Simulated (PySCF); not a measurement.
Gas-phase reaction: 2 SiCl + 5 SiF₄ → SiCl₂F₂ + 6 SiF₃

Method: PySCF energies (xtb for GFN2) plus ideal-gas RRHO corrections (1 bar). † marks an energy on the PBE0/def2-TZVP geometry and frequencies; other levels use their own. MP2 and CCSD(T) freeze the core. 6-31G* has spherical d functions here. Open shells (unrestricted): SiCl (multiplicity 2, electronic degeneracy 4), SiF₃ (multiplicity 2); the rest are closed-shell singlets. GFN2 has no spin-polarisation term. Spin-orbit splitting is ignored; it lowers the true energy and changes the entropy of SiCl. B3LYP is the form with VWN-RPA correlation. MP2 isn't extrapolated to the basis-set limit; its ΔH°(298 K) is 611.1 kJ in def2-SVP and 599.3 kJ in def2-TZVPP. CCSD(T) isn't extrapolated to the basis-set limit; its ΔH°(298 K) is 663.3 kJ in def2-SVP and 657.0 kJ in def2-TZVPP. The harmonic model lacks anharmonicity and excited electronic states, which grow with temperature; levels with a mode under 35 cm⁻¹ are left out.

| level | ΔE electronic, kJ | ΔH°(298 K), kJ | ΔS°(298 K), J/K | ΔG°(1600 K), kJ |
|---|---|---|---|---|
| B3LYP/6-31G* | 654 | 643 | 125 | 444 |
| CCSD(T)/def2-SVP† | 674 | 663 | 124 | 466 |
| GFN2-xTB | 756 | 745 | 104 | 581 |
| MP2/def2-SVP† | 621 | 611 | 124 | 414 |
| PBE0/def2-SVP† | 587 | 577 | 124 | 380 |
| PBE0/def2-TZVP | 573 | 563 | 124 | 365 |
ΔH° is lowest at PBE0/def2-TZVP and highest at GFN2-xTB. No reference value is set beside these.
